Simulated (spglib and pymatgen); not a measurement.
A powder of Cu3P is trigonal.

Simulated powder pattern, Fe Kα, λ = 1.93735 Å (kinematic, ideal powder, no thermal factors, no anomalous dispersion; the 18 strongest lines at most, above 1 %, up to 2θ = 90°):

```
2θ (°)  I/Imax (%)
------  ----------
15.67          3.0
32.29          2.3
36.08           11
45.84           57
57.58          100
59.28           73
69.87          1.8
75.49          5.5
76.54           13
85.94          1.0
87.31           25
```

**Question.** Index the lines and give the lattice centring and cell parameters.

**Answer.** Centring P, a = b = 4.0224 Å, c = 7.1055 Å, α = β = 90.00°, γ = 120.00°. Lines: 15.67° (0001), 32.29° (1 0 -1 0), 36.08° (1 0 -1 1)+(0 1 -1 1), 45.84° (1 0 -1 2)+(0 1 -1 2), 57.58° (1 1 -2 0), 59.28° (0 1 -1 3)+(1 0 -1 3), 69.87° (0 2 -2 1)+(2 0 -2 1), 75.49° (1 0 -1 4)+(0 1 -1 4), 76.54° (0 2 -2 2)+(2 0 -2 2), 85.94° (0005), 87.31° (2 0 -2 3)+(0 2 -2 3). The structure behind the pattern has space group P-3m1 (No. 164); the lines alone need not fix it.

Structure: Materials Project mp-7540, relaxed with DFT. Worked out with spglib and pymatgen to 0.01 Å.
